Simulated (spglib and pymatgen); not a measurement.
Space group Pm-3m (No. 221); a = b = c = 4.700 Å, α = β = γ = 90.00°

```tsv
atom	site	symmetry	x	y	z
Y	1a	m-3m	0.0000	0.0000	0.0000
Sn	3c	4/mm.m	0.0000	0.5000	0.5000
```

Question: How many optical modes are there at Γ, of which symmetry, and which show in IR and Raman spectra?

Answer: Point group m-3m, 4 atoms in the primitive cell, 12 modes. Γ = 3T1u + T2u. Acoustic: T1u. IR active: 2T1u. Raman active: none. Silent: T2u. (Labels as in phonopy's character tables, standard setting.)

Structure: Materials Project mp-11571, relaxed with DFT. Analysis: spglib and pymatgen, 0.01 Å.
